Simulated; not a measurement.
## Stack of 1T-SnSTe under 2H-ZrBr2, unshifted in a perpendicular field

Wanted: the out-of-plane response of the stack of 1T-SnSTe under 2H-ZrBr2, unshifted. A positive field points along +c.

Main program and level: unnamed code; plane-wave DFT, r2SCAN-D4, built-in PAW, in the first sound run; inputs show where later runs differ.

## (1) The starting structure

The cell holds 6 atoms: 1 Te, 1 Sn, 1 S, 2 Br and 1 Zr. Cell: a = 3.770 Å, b = 3.770 Å, c = 49.572 Å, α = 90.0°, β = 90.0°, γ = 120.0°. Regions: layer 1: 1T-SnSTe, 3 atoms (1 Te, 1 Sn and 1 S); layer 2: 2H-ZrBr2, 3 atoms (2 Br and 1 Zr). Vacuum lies along c.

## (2) Relaxing the slab

The starting cell is a guess, so the in-plane lattice and the atoms are relaxed first, with the slab cut off from its images along the normal.

input.yaml reads:

```yaml
crystal:
  lattice:
    - [3.77028825, 0.0, 0.0]
    - [-1.885144125, 3.2651654041, 0.0]
    - [0.0, 0.0, 49.5720619003]
  atoms:
    - { symbol: Te, position: [0.6666666667, 0.3333333333, 0.4064789566] }
    - { symbol: Sn, position: [0.0, 0.0, 0.4374660812] }
    - { symbol: S, position: [0.3333333333, 0.6666666667, 0.4555090505] }
    - { symbol: Br, position: [0.3333333333, 0.6666666667, 0.5180442746] }
    - { symbol: Zr, position: [0.0, 0.0, 0.555782659] }
    - { symbol: Br, position: [0.3333333333, 0.6666666667, 0.5935210434] }
  periodic: [true, true, false]
kpoints:
  mp_grid: { grid: [12, 12, 1] }
hamiltonian:
  xc: r2scan
  dispersion: d4
scf:
  occupations: { method: fermi_dirac, width: 0.05 }
  convergence: { dr2_threshold: 1.0e-09 }
relax:
  f_tol: 0.004
  max_steps: 90
  cell: {}
output:
  write_potential: true
  write_density: true
  volumetric_format: npy
```

On the command line:

```sh
> dft run input.yaml --threads 4 --pin off --max-ram 12288MiB --backend cpu --events-out ev --progress --plain --runs-dir out
```

Numbers of over 12 decimals in the logs are rounded to 6 here.

The log of the run:

```text
Warning: relax.cell: scf.convergence.dr2_threshold = 1e-9 eV is looser than the 1.61545508003e-10 eV advised for a relaxation that steers and ends on the stress (1e-10 eV for each atom of the cell: 6, times the square of relax.cell.stress_2d_tol = 0.05 N/m over 19.3 Å (the atoms' height at the walk's start and 5 Å past either face), 2.594e-2 GPa, over a crystal's default 0.05). What an SCF threshold leaves in a stress goes as its square root, and in the free energy as the threshold itself, and one threshold admits the most on a small cell: [figures from the program's tests cut] Set scf.convergence.dr2_threshold to 1.61545508003e-10 eV or tighter. [rest of the remark cut]
Engine: dft, aarch64-unknown-linux-gnu
Pseudopotentials: kind: paw
Pseudopotential: Te, paw, valence charge 16, recommended cutoff 500 eV (meta_gga), Te.paw
Pseudopotential: Sn, paw, valence charge 14, recommended cutoff 500 eV (meta_gga), Sn.paw
Pseudopotential: S, paw, valence charge 6, recommended cutoff 500 eV (meta_gga), S.paw
Pseudopotential: Br, paw, valence charge 7, recommended cutoff 500 eV (meta_gga), Br.paw
Pseudopotential: Zr, paw, valence charge 12, recommended cutoff 500 eV (meta_gga), Zr.paw
Functional definition: r2SCAN
  parameter k0 = 0.174
  parameter k1 = 0.065
  parameter a1 = 4.9479
  exchange = r2scan_x(k0 = k0, k1 = k1, a1 = a1)
  correlation = r2scan_c
Crystal: 6 atoms, lattice volume = 610.263 Å³
Basis set: ecut = 500 eV, 15325 PW (Γ), exchange–correlation on 120×120×1500 points (64 copies of the dense FFT grid, shifted against one another)
Bands: 38, of which v1, the nominal top of the filled ones, is band 31 counted from 1 (30 counted from 0)
Symmetry: 6 space group operations
Space group: P3m1 (ITA 156), of the structure as read, at distance tolerance 8.5e-5 Å
k-points: 19 of 144 (time reversal used)
Non-local potential: Te, projectors of the file, l = 0: 2, l = 1: 2, l = 2: 2, l = 3: 2
Non-local potential: Sn, projectors of the file, l = 0: 2, l = 1: 2, l = 2: 2, l = 3: 2
Non-local potential: S, projectors of the file, l = 0: 2, l = 1: 2, l = 2: 2
Non-local potential: Br, projectors of the file, l = 0: 2, l = 1: 2, l = 2: 2
Non-local potential: Zr, projectors of the file, l = 0: 3, l = 1: 2, l = 2: 2, l = 3: 2
PAW form: soft (Blöchl's): semilocal exchange-correlation on the pseudo side does not see the compensation charge
PAW frozen core: Te, regenerated for the run's functional (the file was generated under x = pbe(κ = 0.804, μ = 0.219515), c = pbe(β = 0.066725))
PAW frozen core: Sn, regenerated for the run's functional (the file was generated under x = pbe(κ = 0.804, μ = 0.219515), c = pbe(β = 0.066725))
PAW frozen core: S, regenerated for the run's functional (the file was generated under x = pbe(κ = 0.804, μ = 0.219515), c = pbe(β = 0.066725))
PAW frozen core: Br, regenerated for the run's functional (the file was generated under x = pbe(κ = 0.804, μ = 0.219515), c = pbe(β = 0.066725))
PAW frozen core: Zr, regenerated for the run's functional (the file was generated under x = pbe(κ = 0.804, μ = 0.219515), c = pbe(β = 0.066725))
PAW one-centre angular grid: Te, 590 points (default); XC on 160 Gauss nodes
PAW one-centre angular grid: Sn, 590 points (default); XC on 249 of its mesh's 2787 points in the sphere
PAW one-centre angular grid: S, 302 points (default); XC on 160 Gauss nodes
PAW one-centre angular grid: Br, 302 points (default); XC on 160 Gauss nodes
PAW one-centre angular grid: Zr, 590 points (default); XC on 160 Gauss nodes
Initial density: superposition of atomic densities (neutral atoms: chi_scale 0, normalization atom), corrected by the library's trained network
Initial wavefunctions: pseudopotential atomic-orbital guess
Functional: x = r2scan, c = r2scan; τ floored in thin density (d = 2e-4 eV/Å³)
SCF iter   1: F=—  HF=-23722.736862 eV  |F-HF|=—  |Δ(HF+E_count)|=         —  Δρ=3.89e-3  dr2=1.06e0  dr2_τ=4.50e-2  ethr=1.77e-3  ⟨swp⟩=17.4  Hψ=5511  notcnv=0  defer=4
preconditioner: auto → LDOS  [metal: Δε(μ)=0.111 eV  Ē_g=7.827 eV  σ=0.050 eV  W_gap=0.44  n_scr=28 (ndim 8)  ℏωp=8.1 eV  f_vac=0.733  D(μ)=1.81/eV (n_scr^D=10)  β→1.0]
SCF iter   2: F=—  HF=-23722.824187 eV  |F-HF|=—  |Δ(HF+E_count)|=   8.73e-2  Δρ=1.57e-3  dr2=5.43e-2  dr2_τ=4.87e-3  ethr=1.70e-3  ⟨swp⟩=3.6  Hψ=1246  notcnv=0  defer=28
SCF iter   3: F=—  HF=-23722.826764 eV  |F-HF|=—  |Δ(HF+E_count)|=   2.58e-3  Δρ=8.60e-4  dr2=3.74e-2  dr2_τ=3.80e-4  ethr=8.76e-5  ⟨swp⟩=3.6  Hψ=1480  notcnv=0  defer=28
SCF iter   4: F=—  HF=-23722.820716 eV  |F-HF|=—  |Δ(HF+E_count)|=   6.05e-3  Δρ=2.60e-4  dr2=1.83e-3  dr2_τ=4.96e-5  ethr=6.03e-5  ⟨swp⟩=3.1  Hψ=1184  notcnv=0  defer=24
SCF iter   5: F=—  HF=-23722.820677 eV  |F-HF|=—  |Δ(HF+E_count)|=   3.84e-5  Δρ=1.05e-4  dr2=8.90e-5  dr2_τ=2.59e-6  ethr=2.95e-6  ⟨swp⟩=3.0  Hψ=1428  notcnv=0  defer=24
SCF iter   6: F=—  HF=-23722.820710 eV  |F-HF|=—  |Δ(HF+E_count)|=   3.28e-5  Δρ=2.85e-5  dr2=1.46e-5  dr2_τ=4.96e-7  ethr=1.44e-7  ⟨swp⟩=3.1  Hψ=1455  notcnv=0  defer=24
SCF iter   7: F=—  HF=-23722.820709 eV  |F-HF|=—  |Δ(HF+E_count)|=   1.49e-6  Δρ=1.12e-5  dr2=2.34e-6  dr2_τ=1.31e-7  ethr=2.35e-8  ⟨swp⟩=2.9  Hψ=1282  notcnv=0  defer=24
SCF iter   8: F=—  HF=-23722.820677 eV  |F-HF|=—  |Δ(HF+E_count)|=   3.14e-5  Δρ=4.50e-6  dr2=1.64e-7  dr2_τ=8.87e-9  ethr=3.77e-9  ⟨swp⟩=2.9  Hψ=1294  notcnv=0  defer=24
SCF iter   9: F=—  HF=-23722.820677 eV  |F-HF|=—  |Δ(HF+E_count)|=   9.25e-8  Δρ=1.63e-6  dr2=2.56e-8  dr2_τ=1.65e-9  ethr=2.65e-10  ⟨swp⟩=3.1  Hψ=1471  notcnv=0  defer=24
SCF iter  10: F=—  HF=-23722.820677 eV  |F-HF|=—  |Δ(HF+E_count)|=   4.74e-9  Δρ=6.03e-7  dr2=2.45e-9  dr2_τ=7.81e-11  ethr=4.13e-11  ⟨swp⟩=3.1  Hψ=1502  notcnv=0  defer=24
SCF iter  11: F=-23722.820677 eV  HF=-23722.820677 eV  |F-HF|=6.62e-10  |Δ(HF+E_count)|=   2.35e-9  Δρ=1.91e-7  dr2=2.46e-10  dr2_τ=1.79e-11  ethr=1.61e-12  ⟨swp⟩=12.7  Hψ=5929  notcnv=0
SCF 1 converged in 11 iterations: F = -23722.820677 eV  dr2 = 2.46e-10
  greatest PAW one-centre occupation: 0.997 electrons in one spin orbital (limit 2), on the Te atom at site 0 (counted from 0), in its partial waves of l = 2
relax step   1: F+E_penalty+E_count = -23722.82067737 eV  Δ(F+E_penalty+E_count) = +0.000e0 eV  max|allowed force component| = 4.725e0 eV/Å  Δτ_max = 0.0000 Å  P = +12.700 N/m  Ω = 610.263 Å³  fix = [c, alpha, beta]  reactions: c +0.000 N/m  (11 SCF iters, accepted)
Crystal: 6 atoms, lattice volume = 616.000 Å³
Basis set: ecut = 500 eV, 15481 PW (Γ), exchange–correlation on 120×120×1500 points (64 copies of the dense FFT grid, shifted against one another)
[...]
relax step   5: F+E_penalty+E_count = -23725.39608796 eV  Δ(F+E_penalty+E_count) = -8.380e-2 eV  max|allowed force component| = 2.236e-1 eV/Å  Δτ_max = 0.1861 Å  P = -0.120 N/m  Ω = 595.438 Å³  energy of the carried Pulay correction = +6.789e-4 eV  fix = [c, alpha, beta]  reactions: c -0.000 N/m  (10 SCF iters, accepted)
relax step   6: F+E_penalty+E_count = -23725.41586237 eV  Δ(F+E_penalty+E_count) = -1.977e-2 eV  max|allowed force component| = 8.759e-2 eV/Å  Δτ_max = 0.0814 Å  P = -0.103 N/m  Ω = 595.070 Å³  energy of the carried Pulay correction = +6.960e-4 eV  fix = [c, alpha, beta]  reactions: c -0.000 N/m  (10 SCF iters, accepted)
relax step   7: F+E_penalty+E_count = -23725.42141304 eV  Δ(F+E_penalty+E_count) = -5.551e-3 eV  max|allowed force component| = 4.343e-2 eV/Å  Δτ_max = 0.0648 Å  P = -0.014 N/m  Ω = 594.316 Å³  energy of the carried Pulay correction = +7.310e-4 eV  fix = [c, alpha, beta]  reactions: c -0.000 N/m  (9 SCF iters, accepted)
relax step   8: F+E_penalty+E_count = -23725.42206878 eV  Δ(F+E_penalty+E_count) = -6.557e-4 eV  max|allowed force component| = 1.150e-2 eV/Å  Δτ_max = 0.0272 Å  P = +0.004 N/m  Ω = 594.182 Å³  energy of the carried Pulay correction = +7.372e-4 eV  fix = [c, alpha, beta]  reactions: c +0.000 N/m  (9 SCF iters, accepted)
relax step   9: F+E_penalty+E_count = -23725.42211331 eV  Δ(F+E_penalty+E_count) = -4.453e-5 eV  max|allowed force component| = 6.180e-3 eV/Å  Δτ_max = 0.0079 Å  P = -0.031 N/m  Ω = 594.168 Å³  energy of the carried Pulay correction = +7.379e-4 eV  fix = [c, alpha, beta]  reactions: c -0.000 N/m  (7 SCF iters, accepted)
relax step  10: F+E_penalty+E_count = -23725.42212872 eV  Δ(F+E_penalty+E_count) = -1.541e-5 eV  max|allowed force component| = 1.601e-3 eV/Å  Δτ_max = 0.0019 Å  P = +0.007 N/m  Ω = 593.983 Å³  energy of the carried Pulay correction = +7.465e-4 eV  fix = [c, alpha, beta]  reactions: c +0.000 N/m  (7 SCF iters, accepted)
Initial wavefunctions: pseudopotential atomic-orbital guess (no wavefunctions were taken with the density)
iter 1 solved again at ethr=2.86e-7 eV; its pass at ethr=3.10e-3 eV (dr2=1.77e-4 eV) is discarded
SCF iter   1: F=—  HF=-23725.421470 eV  |F-HF|=—  |Δ(HF+E_count)|=         —  Δρ=1.72e-5  dr2=1.66e-7  dr2_τ=1.73e-6  ethr=2.86e-7  ⟨swp⟩=5.9  Hψ=8367  notcnv=0
eigensolver tolerance schedule: the retry pair's looser diagonalisation over-reported the residual by 1064.13 of it (diagonalisation noise at 0.11 of the residual, at the tolerance the schedule requests for it); recorded, not acted on — ethr = c·dr2/N_el stays at c = 1.0e-1
preconditioner: auto → LDOS  [metal: Δε(μ)=0.015 eV  Ē_g=7.877 eV  σ=0.050 eV  W_gap=0.07  n_scr=28 (ndim 8)  ℏωp=8.3 eV  f_vac=0.709  D(μ)=1.94/eV (n_scr^D=12)  β→1.0]
SCF iter   2: F=—  HF=-23725.421447 eV  |F-HF|=—  |Δ(HF+E_count)|=   2.30e-5  Δρ=1.17e-6  dr2=4.23e-8  dr2_τ=7.81e-10  ethr=2.68e-10  ⟨swp⟩=4.6  Hψ=2241  notcnv=0
SCF iter   3: F=—  HF=-23725.421447 eV  |F-HF|=—  |Δ(HF+E_count)|=  1.46e-11  Δρ=4.11e-7  dr2=1.18e-9  dr2_τ=1.24e-10  ethr=6.82e-11  ⟨swp⟩=2.9  Hψ=1403  notcnv=0
SCF iter   4: F=-23725.421447 eV  HF=-23725.421447 eV  |F-HF|=3.24e-10  |Δ(HF+E_count)|=  6.91e-10  Δρ=2.31e-7  dr2=8.65e-10  dr2_τ=1.67e-11  ethr=1.61e-12  ⟨swp⟩=18.6  Hψ=6586  notcnv=0
SCF 11 converged in 4 iterations: F = -23725.421447 eV  dr2 = 8.65e-10
relax step  11: F+E_penalty+E_count = -23725.42144706 eV  Δ(F+E_penalty+E_count) = +6.817e-4 eV  max|allowed force component| = 1.620e-3 eV/Å  Δτ_max = 0.0000 Å  P = +0.002 N/m  Ω = 593.983 Å³  fix = [c, alpha, beta]  reactions: c +0.000 N/m  stress off target by 2.10e-3 N/m on what of the cell is left free  SCF on the basis re-selected at this cell (its energy is not comparable with the rows above)  (4 SCF iters)
basis re-selected at this cell: Δ(F+E_penalty+E_count) = +6.817e-4 eV, ΔP = -0.005 N/m vs the last step (what re-selecting the basis moved, of the pressure what is left beyond the Pulay correction that the steps carried, after the strain that the cell walked since its last selection, with what the two solves' SCF thresholds leave and, on support functions, any second-order correction that the steps lacked; it is no m [...]
WARN: The output density's exchange-correlation potential varies sharply where the density is thin. Do not read a vacuum level from v_tot or v_xc, or from such a field of the output density. On a cell that repeats whose density bears no net charge and no dipole along the vacuum's axis use v_es (v_loc + v_h of the components); under efield.dipole_correction with no amplitude use v_es + v_field, which holds any externa [...]
SCF converged after 4 iterations
Free energy (F): -23725.421447 eV
Harris-Foulkes:  -23725.421447 eV  (|F-HF|=3.24e-10)
Internal energy: -23725.406133 eV  (E = F + TS)
E sigma→0 (E₀):  -23725.413790 eV
Entropy (-TS):   -0.015314 eV (-2.552 meV/atom)
Fermi energy:    -4.263916 eV
--- Per-component energies (eV) ---
  E_band       = -1376.874293
  E_kinetic    = 1074.125132
  E_local      = -232673.783932  (includes V_loc(G=0)·N_el)
  E_nonlocal   = -93.776255
  E_hartree    = 115946.528277
  E_xc         = -1237.341610
  E_vxc        = -748.489377  (∫ρ·V_xc dr)
  E_paw        = -16971.198447  (= ΣΔE_a)
  E_vpaw       = -869.476791  (= ΣTr[D̂ρ^β])
  E_aug_tail   = -0.000028  (compensation charges beyond the density's cutoff)
  E_vtau       = 41.467130  (kinetic-family band-sum trace: ∫τ·v_τ [+ j·A + Jᵃ·Aᵃ] dr)
  E_ewald      = 110230.162766
  E_disp       = -0.551314  (pairwise vdW)
  E_core_change = 0.429279  (= ΣΔE_core)
  E_smearing   = -0.015314  (= −TS)
  E_closure    = -0.000000  (closes the sum)
  Σ components = -23725.421447   (vs F -23725.421447, Δ=0.00e0)
--- Forces (eV/Å), atoms counted from 1 ---
  atom   1  Te     0.00000000     0.00000000    -0.00121965
  atom   2  Sn     0.00000000     0.00000000    -0.00064652
  atom   3  S      0.00000000     0.00000000     0.00162037
  atom   4  Br    -0.00000000    -0.00000000    -0.00076787
  atom   5  Zr    -0.00000000    -0.00000000    -0.00002414
  atom   6  Br    -0.00000000    -0.00000000     0.00103814
  max |Σ_I F_I| component: 3.33e-7 eV/Å
--- 2D stress c σ (N/m, compression-positive) ---
        0.002096       0.000000       0.000000
       -0.000000       0.002096      -0.000000
        0.000000      -0.000000       0.000000
  P = ½ c Tr σ = 0.0021 N/m
--- Band table (eV; the first three rows and the last of 19) ---
  k-point 0: bands = [... 27 lower, -6.5159, -4.2742, -3.8829, -3.8829, -3.3305, -2.9328, -2.9328, -2.4398, ... 3 higher]
  k-point 1: bands = [... 27 lower, -6.6265, -4.6050, -4.3348, -4.0117, -3.0389, -2.9150, -2.8955, -2.4747, ... 3 higher]
  k-point 2: bands = [... 27 lower, -6.9075, -5.8726, -4.5484, -4.3144, -2.9121, -2.7664, -2.7624, -2.4545, ... 3 higher]
  k-point 18: bands = [... 27 lower, -8.7395, -6.8093, -6.2399, -4.2592, -3.8200, -2.7499, -1.6955, -1.4360, ... 3 higher]
  the weakly bound empty levels are not read free of the cell's end (no_gap_told)
--- Relaxed structure (10 steps of the walk, 10 accepted, 1 SCFs on fresh bases) ---
  F+E_penalty+E_count = -23725.42144706 eV   max|allowed force component| = 1.620e-3 eV/Å   (the final SCF, on the basis selected at the relaxed cell)
  cell:  # Å, volume = 593.9832 Å³
    - [3.719660, 0.0, 0]
    - [-1.859830, 3.221320, 0]
    - [0, 0, 49.5720619003]
  atoms:
    - { symbol: Te, position: [0.666667, 0.333333, 0.387327] }
    - { symbol: Sn, position: [-1.2335811382928862e-17, -3.0839528462168923e-17, 0.426001] }
    - { symbol: S, position: [0.333333, 0.666667, 0.455349] }
    - { symbol: Br, position: [0.333333, 0.666667, 0.530639] }
    - { symbol: Zr, position: [-1.2335811382928862e-17, -3.0839528462168923e-17, 0.565955] }
    - { symbol: Br, position: [0.333333, 0.666667, 0.601530] }
```

Run time: 5.2 min. Hardware: 4 threads of Arm Neoverse V1, shared host; peak memory 2.3 GiB.

Step by step:

```csv
step,energy less that of the first step (eV),largest force component (eV/Å),volume (Å³)
1,0.0000,4.7250,610.26
2,-1.4389,2.8592,616.00
3,-2.2771,0.8260,611.66
4,-2.4916,0.4167,604.23
5,-2.5754,0.2236,595.44
6,-2.5952,0.0876,595.07
7,-2.6007,0.0434,594.32
8,-2.6014,0.0115,594.18
9,-2.6014,0.0062,594.17
10,-2.6015,0.0016,593.98
11*,-2.6008,0.0016,593.98
```

Relaxation steps marked * repeat the geometry before them on a plane-wave basis chosen anew for their cell, so energy and pressure can jump there.

Forces are held to the 6 operations that the run works with; a distortion that breaks them can't arise in this run.

```csv
cell as run,before,after,change
a (Å),3.770,3.720,-1.3 %
b (Å),3.770,3.720,-1.3 %
```

The atoms that moved most (Å, along periodic axes as changes of fractional coordinates times the final cell, across vacuum about the mean position):

```csv
atom,dx,dy,dz,length
Te1,0.000,0.000,-0.949,0.949
Br4,0.000,0.000,0.624,0.624
Sn2,0.000,0.000,-0.568,0.568
Zr5,0.000,0.000,0.504,0.504
Br6,0.000,0.000,0.397,0.397
S3,0.000,0.000,-0.008,0.008
```

Final coordinates:

```xyz
6
Lattice="3.7197 0.0000 0.0000 -1.8598 3.2213 0.0000 0.0000 0.0000 49.5721" Properties=species:S:1:pos:R:3
Te    1.8598    1.0738   19.2006
Sn    0.0000    0.0000   21.1178
S     0.0000    2.1475   22.5726
Br    0.0000    2.1475   26.3049
Zr    0.0000    0.0000   28.0556
Br    0.0000    2.1475   29.8191
```

This step gave:

```yaml
energy_at_zero_smearing: -23725.4138 eV
```

The lattice constant a goes from 3.770 to 3.720 Å.

(Continued in part 2 of 4.)

[Logs are printed without paths, hosts, clocks, repeated set-up lines and the standing remarks that a program may print on its own settings, such as how far it seeks lower states.]

[Hosts, paths, dates, database ids (printed as entryN), source tags and the programs' standing remarks are cut or masked in the printed files.]

[Maps of the electrostatic potential energy from the program leave out the sawtooth potential of an applied field or a dipole correction, so their vacuum need not be flat; planar profiles and work functions include it.]
